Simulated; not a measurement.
# Mg on Co(0001): change of the work function, part 2 of 5

Wanted: Δφ(θ) for Mg/Co(0001), starting from the fcc site.

Plane-wave DFT, PBE, built-in PAW.

So far, work function, upper face (eV): step 2 (the clean slab) 4.93.

## 3. Adsorbate added, k-mesh 7×7×1, coverage 0.25 ML

System of this step: Mg/Co(0001). The cell holds 17 atoms: 16 Co and 1 Mg. Cell: a = 5.020 Å, b = 5.020 Å, c = 26.428 Å, α = 90.0°, β = 90.0°, γ = 60.0°. Vacuum lies along c.

The clean slab as it ended is repeated in the plane and the adsorbate is set on one face; the cell's size fixes the coverage, and the k-mesh shrinks with it to keep the sampling density about even. Adsorbate and upper layers relax, since the dipole depends on the height.

Contents of input.yaml:

```yaml
crystal:
  lattice:
    - [5.02, 0.0, 0.0]
    - [2.51, 4.347447527, 0.0]
    - [0.0, 0.0, 26.4284266908]
  atoms:
    - { symbol: Co, position: [0.3333333333, 0.3333333333, 0.3405424055], spin: 1.81 }
    - { symbol: Co, position: [0.0, 0.0, 0.4175659085], spin: 1.75 }
    - { symbol: Co, position: [0.3333333333, 0.3333333333, 0.4950046098], spin: 1.73 }
    - { symbol: Co, position: [0.0, 0.0, 0.5686496057], spin: 1.78 }
    - { symbol: Co, position: [0.3333333333, 0.8333333333, 0.3405424055], spin: 1.81 }
    - { symbol: Co, position: [0.0, 0.5, 0.4175659085], spin: 1.75 }
    - { symbol: Co, position: [0.3333333333, 0.8333333333, 0.4950046098], spin: 1.73 }
    - { symbol: Co, position: [0.0, 0.5, 0.5686496057], spin: 1.78 }
    - { symbol: Co, position: [0.8333333333, 0.3333333333, 0.3405424055], spin: 1.81 }
    - { symbol: Co, position: [0.5, 0.0, 0.4175659085], spin: 1.75 }
    - { symbol: Co, position: [0.8333333333, 0.3333333333, 0.4950046098], spin: 1.73 }
    - { symbol: Co, position: [0.5, 0.0, 0.5686496057], spin: 1.78 }
    - { symbol: Co, position: [0.8333333333, 0.8333333333, 0.3405424055], spin: 1.81 }
    - { symbol: Co, position: [0.5, 0.5, 0.4175659085], spin: 1.75 }
    - { symbol: Co, position: [0.8333333333, 0.8333333333, 0.4950046098], spin: 1.73 }
    - { symbol: Co, position: [0.5, 0.5, 0.5686496057], spin: 1.78 }
    - { symbol: Mg, position: [0.1666666667, 0.1666666667, 0.6594575945] }
magnetization:
  spin_polarized: true
kpoints:
  mp_grid: { grid: [7, 7, 1] }
hamiltonian:
  xc: pbe
scf:
  occupations: { method: fermi_dirac, width: 0.1 }
  convergence: { dr2_threshold: 1.0e-08 }
efield:
  axis: 3
  dipole_correction: true
  ramp_position: 0.97
  ramp_width: 0.06
relax:
  f_tol: 0.02
  max_steps: 60
  constraints: [{ sites: [0, 1, 4, 5, 8, 9, 12, 13] }]
output:
  bader: true
  dos: { projected: true, e_range: [-8, 4] }
  write_potential: true
  write_density: true
  volumetric_format: npy
  elf: true
```

Started as:

```sh
$ dft run input.yaml --threads 4 --pin off --max-ram 12288MiB --backend cpu --events-out ev --progress --plain --runs-dir out
```

Numbers of over 12 decimals in the logs are rounded to 6 here.

The program printed:

```text
[...]
Crystal: 17 atoms, lattice volume = 576.779 Å³
Basis set: ecut = 420 eV, 11387 PW (Γ), exchange–correlation on 72×72×360 points (8 copies of the dense FFT grid, shifted against one another)
Bands: 187, of which v1, the nominal top of the filled ones, is band 141 counted from 1 (140 counted from 0)
Symmetry: 6 space group operations
k-points: 8 of 49 (time reversal used)
[...]
Starting moments: Σ|m| = 28.28 μB on 16 of 17 sites
[...]
SCF iter   1: F=—  HF=-83931.243763 eV  |F-HF|=—  |Δ(HF+E_count)|=         —  Δρ=4.27e-2 (↑1.05e-2 ↓4.27e-2)  dr2=4.59e1  dr2_m=2.11e0  M=27.500 μB ∫|m|=28.537 μB  β_m=1.00  ethr=3.10e-3  p=-0.000 e·Å  D=-4.73e-7 V/Å  ΔV_dip=0.00 eV  dr2_dipole=5.30e0  V_vac-E_F(+/−)=7.27/7.27 eV  ⟨swp⟩=9.2  Hψ=14865  notcnv=0  defer=194
[...]
SCF iter  20: F=-83936.686601 eV  HF=-83936.686601 eV  |F-HF|=1.30e-9  |Δ(HF+E_count)|=   1.09e-8  Δρ=4.01e-7 (↑3.02e-7 ↓4.01e-7)  dr2=2.01e-9  dr2_m=2.22e-10  M=26.913 μB ∫|m|=29.759 μB  ethr=1.05e-12  p=0.213 e·Å  D=6.67e-2 V/Å  ΔV_dip=-1.76 eV  dr2_dipole=5.38e-11  V_vac-E_F(+/−)=3.23/4.99 eV  ⟨swp⟩=13.6  Hψ=22096  notcnv=0
SCF 1 converged in 20 iterations: F = -83936.686601 eV  dr2 = 2.01e-9
[...]
relax step   1: F+E_penalty+E_count = -83936.68660084 eV  Δ(F+E_penalty+E_count) = +0.000e0 eV  max|allowed force component| = 8.084e-1 eV/Å  Δτ_max = 0.0000 Å  (20 SCF iters, accepted)
[...]
SCF iter  13: F=-83936.783694 eV  HF=-83936.783694 eV  |F-HF|=6.43e-9  |Δ(HF+E_count)|=   7.67e-9  Δρ=6.33e-7 (↑3.28e-7 ↓6.33e-7)  dr2=5.80e-9  dr2_m=3.82e-10  M=26.800 μB ∫|m|=29.641 μB  ethr=2.11e-12  p=0.226 e·Å  D=7.08e-2 V/Å  ΔV_dip=-1.87 eV  dr2_dipole=1.79e-9  V_vac-E_F(+/−)=3.12/4.99 eV  ⟨swp⟩=11.6  Hψ=19153  notcnv=0
SCF 2 converged in 13 iterations: F = -83936.783694 eV  dr2 = 5.80e-9
[...]
relax step   2: F+E_penalty+E_count = -83936.78369356 eV  Δ(F+E_penalty+E_count) = -9.709e-2 eV  max|allowed force component| = 4.231e-1 eV/Å  Δτ_max = 0.1503 Å  (13 SCF iters, accepted)
SCF iter   1: F=—  HF=-83936.809099 eV  |F-HF|=—  |Δ(HF+E_count)|=         —  Δρ=2.19e-3 (↑1.72e-3 ↓2.19e-3)  dr2=5.42e-2  dr2_m=1.62e-2  M=26.643 μB ∫|m|=29.487 μB  β_m=1.00  ethr=1.18e-4  p=0.226 e·Å  D=7.08e-2 V/Å  ΔV_dip=-1.87 eV  dr2_dipole=2.60e-4  V_vac-E_F(+/−)=3.13/5.00 eV  ⟨swp⟩=8.4  Hψ=11048  notcnv=0  defer=280
[...]
SCF iter  14: F=-83936.807912 eV  HF=-83936.807912 eV  |F-HF|=9.75e-9  |Δ(HF+E_count)|=   1.22e-9  Δρ=7.93e-7 (↑2.86e-7 ↓7.93e-7)  dr2=9.14e-9  dr2_m=4.92e-10  M=26.629 μB ∫|m|=29.464 μB  ethr=1.73e-12  p=0.242 e·Å  D=7.60e-2 V/Å  ΔV_dip=-2.01 eV  dr2_dipole=1.67e-9  V_vac-E_F(+/−)=2.98/4.98 eV  ⟨swp⟩=11.6  Hψ=19000  notcnv=0
SCF 3 converged in 14 iterations: F = -83936.807912 eV  dr2 = 9.14e-9
relax step   3: F+E_penalty+E_count = -83936.80791230 eV  Δ(F+E_penalty+E_count) = -2.422e-2 eV  max|allowed force component| = 3.387e-1 eV/Å  Δτ_max = 0.1859 Å  (14 SCF iters, accepted)
[...]
relax step   4: F+E_penalty+E_count = -83936.77907112 eV  Δ(F+E_penalty+E_count) = +2.884e-2 eV  max|allowed force component| = 3.640e-1 eV/Å  Δτ_max = 0.0931 Å  (14 SCF iters, rejected (line search))
[...]
relax step   5: F+E_penalty+E_count = -83936.82031244 eV  Δ(F+E_penalty+E_count) = -1.240e-2 eV  max|allowed force component| = 2.593e-2 eV/Å  Δτ_max = 0.0422 Å  (14 SCF iters, accepted)
SCF iter   1: F=—  HF=-83936.820787 eV  |F-HF|=—  |Δ(HF+E_count)|=         —  Δρ=2.11e-4 (↑1.75e-4 ↓2.11e-4)  dr2=5.46e-4  dr2_m=1.51e-4  M=26.690 μB ∫|m|=29.526 μB  β_m=1.00  ethr=4.88e-6  p=0.238 e·Å  D=7.46e-2 V/Å  ΔV_dip=-1.97 eV  dr2_dipole=1.29e-4  V_vac-E_F(+/−)=3.01/4.99 eV  ⟨swp⟩=2.3  Hψ=5208  notcnv=0  defer=272
[...]
SCF iter  11: F=-83936.820453 eV  HF=-83936.820453 eV  |F-HF|=5.60e-9  |Δ(HF+E_count)|=   1.18e-9  Δρ=7.32e-7 (↑1.70e-7 ↓7.32e-7)  dr2=6.47e-9  dr2_m=6.22e-10  M=26.696 μB ∫|m|=29.532 μB  ethr=1.40e-12  p=0.237 e·Å  D=7.44e-2 V/Å  ΔV_dip=-1.97 eV  dr2_dipole=7.14e-10  V_vac-E_F(+/−)=3.02/4.99 eV  ⟨swp⟩=9.5  Hψ=18675  notcnv=0
SCF 6 converged in 11 iterations: F = -83936.820453 eV  dr2 = 6.47e-9
relax step   6: F+E_penalty+E_count = -83936.82045265 eV  Δ(F+E_penalty+E_count) = -1.402e-4 eV  max|allowed force component| = 1.017e-2 eV/Å  Δτ_max = 0.0098 Å  (11 SCF iters, accepted)
NSCF: frozen V_eff on 8 k-points
[...]
SCF converged after 11 iterations
Magnetization: 26.6956 μB (154.3478 up, 127.6522 down)
Absolute magnetization: 29.5427 μB (∫|ρ↑−ρ↓|, with the PAW one-centre terms)
[...]
Per-site moments (μB) at R_I (Å): [(1.804385, 1.030734), (1.734298, 1.026569), (1.725042, 0.998982), (1.651366, 0.997365), (1.804385, 1.030734), (1.734298, 1.026569), (1.725042, 0.998982), (1.651366, 0.997365), (1.804385, 1.030734), (1.734298, 1.026569), (1.725042, 0.998982), (1.651366, 0.997365), (1.809155, 1.030734), (1.735725, 1.030734), (1.682311, 0.997365), (1.821522, 1.023001), (0.00756857, 1.069067)]
Free energy (F): -83936.820453 eV
[...]
Internal energy: -83936.242767 eV  (E = F + TS)
E sigma→0 (E₀):  -83936.531610 eV
Entropy (-TS):   -0.577686 eV (-33.982 meV/atom)
Fermi energy:    3.314276 eV
Dipole field:    D = 0.074463 V/Å  (p = 0.237349 e·Å, saw-weighted, corrected)
Work function:   Φ+ = 3.0177 eV   Φ− = 4.9857 eV
[...]
--- Forces (eV/Å), atoms counted from 1 ---
  atom   1  Co     0.00590472     0.00340909     0.49304337
  atom   2  Co     0.02980303     0.01720679    -0.48575197
  atom   3  Co    -0.00302792    -0.00174817     0.00466531
  atom   4  Co    -0.00281575    -0.00162568    -0.00923451
  atom   5  Co     0.00000000    -0.00681818     0.49304337
  atom   6  Co    -0.00000000    -0.03441358    -0.48575197
  atom   7  Co    -0.00000000     0.00349635     0.00466531
  atom   8  Co     0.00000000     0.00325135    -0.00923451
  atom   9  Co    -0.00590472     0.00340909     0.49304337
  atom  10  Co    -0.02980303     0.01720679    -0.48575197
  atom  11  Co     0.00302792    -0.00174817     0.00466531
  atom  12  Co     0.00281575    -0.00162568    -0.00923451
  atom  13  Co     0.00000000    -0.00000000     0.49971265
  atom  14  Co    -0.00000000     0.00000000    -0.51187720
  atom  15  Co    -0.00000000    -0.00000000     0.01016708
  atom  16  Co    -0.00000000    -0.00000000    -0.00629996
  atom  17  Mg    -0.00000000     0.00000000     0.00008452
  max |Σ_I F_I| component: 4.63e-5 eV/Å
--- Band table (eV; the first three rows and the last of 16) ---
  k-point 0 ↑: bands = [... 137 lower, 2.4083, 2.4089, 2.4089, 2.5471, 2.5471, 2.5545, 2.6161, 2.6161, ... 42 higher]
  k-point 1 ↑: bands = [... 137 lower, 2.3488, 2.3539, 2.3744, 2.4033, 2.4355, 2.4458, 2.4603, 2.5097, ... 42 higher]
  k-point 2 ↑: bands = [... 137 lower, 2.1576, 2.1939, 2.2292, 2.2296, 2.2637, 2.2836, 2.2884, 2.3301, ... 42 higher]
  k-point 7 ↓: bands = [... 137 lower, 3.9270, 3.9420, 3.9698, 4.0394, 4.0585, 4.0967, 4.1185, 4.1688, ... 42 higher]
--- Relaxed structure (6 steps of the walk, 5 accepted, 0 SCFs on fresh bases) ---
  F+E_penalty+E_count = -83936.82045265 eV   max|allowed force component| = 1.017e-2 eV/Å
  atoms:
    - { symbol: Co, position: [0.333333, 0.333333, 0.340542] }
    - { symbol: Co, position: [2.6667121670171407e-17, 2.66671216701714e-17, 0.4175659085] }
    - { symbol: Co, position: [0.334369, 0.334369, 0.495039] }
    - { symbol: Co, position: [-0.00265401, -0.00265401, 0.568000] }
    - { symbol: Co, position: [0.333333, 0.833333, 0.340542] }
    - { symbol: Co, position: [5.551115123125783e-17, 0.5, 0.4175659085] }
    - { symbol: Co, position: [0.334369, 0.831262, 0.495039] }
    - { symbol: Co, position: [-0.00265401, 0.505308, 0.568000] }
    - { symbol: Co, position: [0.833333, 0.333333, 0.340542] }
    - { symbol: Co, position: [0.5, 2.66671216701714e-17, 0.4175659085] }
    - { symbol: Co, position: [0.831262, 0.334369, 0.495039] }
    - { symbol: Co, position: [0.505308, -0.00265401, 0.568000] }
    - { symbol: Co, position: [0.833333, 0.833333, 0.340542] }
    - { symbol: Co, position: [0.500000, 0.5, 0.4175659085] }
    - { symbol: Co, position: [0.833333, 0.833333, 0.494120] }
    - { symbol: Co, position: [0.500000, 0.5, 0.571435] }
    - { symbol: Mg, position: [0.166667, 0.166667, 0.648705] }
--- Bader charges: 17 sites ---
  site symbol  charge [e]  shift [e]    m [muB]
     0     Co     -0.0200     0.0002     1.7283
     1     Co      0.0174     0.0002     1.6574
     2     Co      0.0239     0.0002     1.6532
     3     Co     -0.3114     0.0001     1.5706
     4     Co     -0.0200     0.0002     1.7283
     5     Co      0.0174     0.0002     1.6574
     6     Co      0.0239     0.0002     1.6532
     7     Co     -0.3112     0.0001     1.5706
     8     Co     -0.0200     0.0002     1.7283
     9     Co      0.0174     0.0002     1.6574
    10     Co      0.0239     0.0002     1.6532
    11     Co     -0.3113     0.0001     1.5706
    12     Co     -0.0203     0.0002     1.7353
    13     Co      0.0184     0.0002     1.6601
    14     Co      0.0043     0.0001     1.6111
    15     Co     -0.0387     0.0002     1.7605
    16     Mg      0.9062     0.0003     0.1001
  estimated error of the sums over rays = 4.8e-4 e
```

Elapsed: 11 min, on 4 threads of Arm Neoverse V2, shared host; peak memory 3.2 GiB.

Relaxation path:

| step | energy less that of the first step (eV) | largest force component (eV/Å) |
| --- | --- | --- |
| 1 | 0.0000 | 0.8084 |
| 2 | -0.0971 | 0.4231 |
| 3 | -0.1213 | 0.3387 |
| 4 | -0.0925 | 0.3640 |
| 5 | -0.1337 | 0.0259 |
| 6 | -0.1339 | 0.0102 |

Relaxation step 4 was tried and not accepted.

The run keeps the 6 symmetry operations that it works with, so distortions that break them were not tested.

The atoms that moved most (Å):

| atom | dx | dy | dz | length |
| --- | --- | --- | --- | --- |
| Mg17 | 0.000 | 0.000 | -0.284 | 0.284 |
| Co16 | 0.000 | 0.000 | 0.074 | 0.074 |
| Co12 | 0.020 | -0.012 | -0.017 | 0.029 |
| Co8 | 0.000 | 0.023 | -0.017 | 0.029 |
| Co4 | -0.020 | -0.012 | -0.017 | 0.029 |
| Co15 | 0.000 | 0.000 | -0.023 | 0.023 |
| Co3 | 0.008 | 0.005 | 0.001 | 0.009 |
| Co7 | 0.000 | -0.009 | 0.001 | 0.009 |

Final coordinates:

```
Co Mg
1.0
     5.02000    0.00000    0.00000
     2.51000    4.34745    0.00000
     0.00000    0.00000   26.42843
Co Mg
16 1
Direct
  0.33333 0.33333 0.34054
  0.00000 0.00000 0.41757
  0.33437 0.33437 0.49504
  0.99735 0.99735 0.56800
  0.33333 0.83333 0.34054
  0.00000 0.50000 0.41757
  0.33437 0.83126 0.49504
  0.99735 0.50531 0.56800
  0.83333 0.33333 0.34054
  0.50000 0.00000 0.41757
  0.83126 0.33437 0.49504
  0.50531 0.99735 0.56800
  0.83333 0.83333 0.34054
  0.50000 0.50000 0.41757
  0.83333 0.83333 0.49412
  0.50000 0.50000 0.57143
  0.16667 0.16667 0.64871
```

This step gave:

```
energy at zero smearing        : -83936.5316 eV
total moment                   : 26.70 μB
work function, upper face      : 3.018 eV
work function, lower face      : 4.986 eV
dipole along the normal        : 0.2373 e·Å
step between the vacuum levels : -1.968 eV
```

Running mean over 2.03561 Å of the planar mean; the ramp of the sawtooth is left out. The electron's electrostatic potential energy less the Fermi level by z:

| z (Å) | electron's electrostatic potential energy less the Fermi level (eV) |
| --- | --- |
| 3.5 | 4.99 |
| 4.0 | 4.98 |
| 4.5 | 4.98 |
| 5.0 | 4.98 |
| 5.5 | 4.97 |
| 6.0 | 4.92 |
| 6.5 | 4.76 |
| 7.0 | 4.20 |
| 7.5 | 1.93 |
| 8.0 | -3.46 |
| 8.5 | -8.58 |
| 9.0 | -10.3 |
| 9.5 | -10.5 |
| 10.0 | -10.5 |
| 10.5 | -10.5 |
| 11.0 | -10.6 |
| 11.5 | -10.5 |
| 12.0 | -10.5 |
| 12.5 | -10.5 |
| 13.0 | -10.6 |
| 13.5 | -11.0 |
| 14.0 | -11.4 |
| 14.5 | -11.1 |
| 15.0 | -10.5 |
| 15.5 | -9.22 |
| 16.0 | -5.53 |
| 16.5 | -1.78 |
| 17.0 | -0.382 |
| 17.5 | -0.182 |
| 18.0 | 0.547 |
| 18.5 | 1.81 |
| 19.0 | 2.52 |
| 19.5 | 2.82 |
| 20.0 | 2.94 |
| 20.5 | 2.99 |
| 21.0 | 3.01 |
| 21.5 | 3.01 |
| 22.0 | 3.02 |
| 22.5 | 3.02 |
| 23.0 | 3.02 |

The density of states has structure finer than the step of the table below, so its rows give means over 0.25 eV, whole bins alone (the curve runs from -8 to 1.98 eV). Peaks (eV: height): total -2.440: 55.6, -2.260: 51.7, -2.110: 64.5, -1.620: 46.8, -1.050: 63.1, -0.810: 80.9, -0.690: 47.4; up -3.400: 37.3, -2.650: 31.1, -2.440: 39.1, -2.110: 50.4, -1.620: 33.4, -1.050: 41.2, -0.810: 46.3; down -2.260: 34.2, -1.320: 27.5, -0.840: 37.1, -0.690: 30.1, -0.360: 32.2, 0.900: 32.3, 0.990: 41.2.

Density of states against energy, zero at the Fermi level; means over each step; values in states/eV a cell:

| energy (eV) | total | up | down |
| --- | --- | --- | --- |
| -7.75 | 0.881 | 0.446 | 0.435 |
| -7.50 | 0.953 | 0.484 | 0.469 |
| -7.25 | 1.41 | 0.733 | 0.675 |
| -7.00 | 2.07 | 1.06 | 1.01 |
| -6.75 | 1.96 | 1.00 | 0.955 |
| -6.50 | 1.94 | 0.977 | 0.964 |
| -6.25 | 2.85 | 1.47 | 1.38 |
| -6.00 | 1.20 | 0.573 | 0.632 |
| -5.75 | 3.00 | 2.25 | 0.748 |
| -5.50 | 5.22 | 2.55 | 2.67 |
| -5.25 | 3.65 | 1.86 | 1.79 |
| -5.00 | 8.03 | 6.83 | 1.21 |
| -4.75 | 9.85 | 8.11 | 1.74 |
| -4.50 | 16.1 | 12.1 | 3.96 |
| -4.25 | 16.7 | 14.5 | 2.13 |
| -4.00 | 17.2 | 10.2 | 7.00 |
| -3.75 | 21.0 | 16.4 | 4.60 |
| -3.50 | 25.9 | 19.0 | 6.94 |
| -3.25 | 19.4 | 10.5 | 8.90 |
| -3.00 | 26.3 | 17.1 | 9.25 |
| -2.75 | 31.6 | 21.2 | 10.3 |
| -2.50 | 41.6 | 30.3 | 11.4 |
| -2.25 | 43.6 | 23.9 | 19.6 |
| -2.00 | 28.8 | 21.3 | 7.50 |
| -1.75 | 25.6 | 17.9 | 7.75 |
| -1.50 | 38.6 | 21.4 | 17.2 |
| -1.25 | 39.8 | 20.5 | 19.3 |
| -1.00 | 51.9 | 26.5 | 25.4 |
| -0.75 | 50.6 | 25.2 | 25.4 |
| -0.50 | 19.2 | 3.82 | 15.4 |
| -0.25 | 18.5 | 3.58 | 14.9 |
| 0.00 | 12.8 | 3.08 | 9.68 |
| 0.25 | 21.3 | 4.05 | 17.2 |
| 0.50 | 20.1 | 2.05 | 18.1 |
| 0.75 | 23.0 | 2.49 | 20.5 |
| 1.00 | 35.5 | 3.71 | 31.8 |
| 1.25 | 19.1 | 3.97 | 15.2 |
| 1.50 | 8.54 | 2.55 | 5.99 |
| 1.75 | 5.24 | 2.14 | 3.11 |

Projected DOS per atom over height of the atomic layer and energy from the Fermi level. Layers: Co4 Co4 Co4 Co4 Mg from below.

Values in states/eV, 22 rows by 5 columns, each cell a mean:
```
0.27 0.25 0.23 0.27 0.05
0.86 1.03 1.04 0.85 0.18
1.60 1.76 1.73 1.43 0.42
1.45 0.95 0.94 1.42 0.39
0.94 0.82 0.78 0.99 0.42
1.61 1.51 1.53 1.54 0.35
3.23 2.98 3.20 3.05 0.24
2.80 2.19 1.90 2.60 0.14
1.73 1.41 1.27 1.64 0.19
2.92 2.36 2.30 2.74 0.42
2.00 1.85 1.97 2.26 0.49
1.17 1.50 1.46 1.27 0.31
1.13 1.36 1.35 1.28 0.17
0.80 1.20 1.21 0.81 0.07
0.54 0.96 1.07 0.68 0.10
0.30 0.50 0.58 0.36 0.07
0.22 0.28 0.31 0.27 0.06
0.07 0.12 0.12 0.10 0.01
0.11 0.18 0.16 0.14 0.02
0.09 0.16 0.15 0.12 0.01
0.04 0.10 0.11 0.06 0.01
0.02 0.08 0.09 0.03 0.00
```
Columns: height of the atomic layer (Å) from 9 to 17.1; rows upwards: energy from the Fermi level (eV) from -7.96 to 1.95.

Projected DOS per atom, spin up over height of the atomic layer and energy from the Fermi level. Layers: Co4 Co4 Co4 Co4 Mg from below.

Ten even steps from '0' (0.00 states/eV) to '9' (2.05 states/eV), each cell a mean:
```
00000
00000
00000
00000
00001
11221
69970
85560
64450
96690
76670
33331
44440
34420
13420
12210
00000
00000
00000
00000
00000
00000
```
Columns: height of the atomic layer (Å) from 9 to 17.1; rows upwards: energy from the Fermi level (eV) from -7.96 to 1.95.

Projected DOS per atom, spin down over height of the atomic layer and energy from the Fermi level. Layers: Co4 Co4 Co4 Co4 Mg from below.

Ten even steps from '_' (0.00 states/eV) to '@' (1.87 states/eV), each cell a mean:
```
..____..__
--====--__
%%%%%%##..
**====**..
==----==__
****++++__
@@++##%%__
**++==**__
::::::::__
==++====..
..::----..
::----::__
..::::..__
__......__
__....____
__________
__________
__________
__________
__________
__________
__________
```
Columns: height of the atomic layer (Å) from 9 to 17.1; rows upwards: energy from the Fermi level (eV) from -7.96 to 1.95.

Site moment by atom:

| atom | site moment (μB) |
| --- | --- |
| Co1 | 1.80 |
| Co2 | 1.73 |
| Co3 | 1.73 |
| Co4 | 1.65 |
| Co5 | 1.80 |
| Co6 | 1.73 |
| Co7 | 1.73 |
| Co8 | 1.65 |
| Co9 | 1.80 |
| Co10 | 1.73 |
| Co11 | 1.73 |
| Co12 | 1.65 |
| Co13 | 1.81 |
| Co14 | 1.74 |
| Co15 | 1.68 |
| Co16 | 1.82 |
| Mg17 | 0.01 |

Spin density in the ca plane at fractional y = 0.000, with atoms of Co within 0.2 Å of it.

Values in e/Å³, 7 rows by 16 columns, each cell a mean:
```
0.0 0.0 0.3 0.9 0.0 0.0 0.4 0.9 0.0 0.0 0.0 0.0 0.0 0.0 0.0 0.0
0.0 0.1 0.0 0.0 0.0 0.1 0.0 0.0 0.0 0.0 0.0 0.0 0.0 0.0 0.0 0.0
0.0 0.0 0.2 0.4 0.0 0.0 0.2 0.4 0.0 0.0 0.0 0.0 0.0 0.0 0.0 0.0
0.0 0.0 0.7 2.2 0.0 0.0 0.9 1.9 0.0 0.0 0.0 0.0 0.0 0.0 0.0 0.0
0.0 0.0 0.0 0.1 0.0 0.0 0.0 0.1 0.0 0.0 0.0 0.0 0.0 0.0 0.0 0.0
0.0 0.1 0.0 0.0 0.0 0.1 0.0 0.0 0.0 0.0 0.0 0.0 0.0 0.0 0.0 0.0
0.0 0.0 0.6 1.8 0.0 0.0 0.7 1.4 0.0 0.0 0.0 0.0 0.0 0.0 0.0 0.0
```
Columns run along c (16.0 Å, from fractional 0.31 to 0.91 of the cell), rows up along a (5.0 Å). Atoms in or near the plane, at fractional coordinates: Co at (0.42, 0.00), Co at (0.57, 0.00), Co at (0.42, 0.50), Co at (0.57, 0.51).

ELF in the ca plane at fractional y = 0.000, with atoms of Co within 0.2 Å of it. It is the smooth field of the valence electrons, not physical close to the nuclei.

Ten even steps from '0' (0.00) to '9' (0.97), each cell a mean:
```
33323215873232232269721234444321000000000000
22111212321221112223211222221100000000000000
11221222222212212222222221100000000000000000
11221222222212212222222221100000000000000000
22111212321221112223211222221100000000000000
33323215873232232269721234444321000000000000
44333226983233332279831344467764210000000000
32222213642222222236422310137886421000000000
11111221112211112211123200015898642000000000
11221232223212211322344111105898742100000000
11111221112211112211123201015898642000000000
32222213642222222236422310137886421000000000
44333226983233332279831344467764210000000000
```
Columns run along c (16.0 Å, from fractional 0.31 to 0.91 of the cell), rows up along a (5.0 Å). Atoms in or near the plane, at fractional coordinates: Co at (0.42, 0.00), Co at (0.57, 0.00), Co at (0.42, 0.50), Co at (0.57, 0.51).

(Part 2 of 5 ends here.)

[Logs are printed without paths, hosts, clocks, repeated set-up lines and the standing remarks that a program may print on its own settings, such as how far it seeks lower states.]

[Hosts, paths, dates, database ids (printed as entryN), source tags and the programs' standing remarks are cut or masked in the printed files.]

[Maps of the electrostatic potential energy from the program leave out the sawtooth potential of an applied field or a dipole correction, so their vacuum need not be flat; planar profiles and work functions include it.]

[The density of states shown here was stored with 400 of the rows of the run's finer table, so its peaks can read low, often by over a quarter, or be missed, and its means over a window can be off by a tenth or more.]
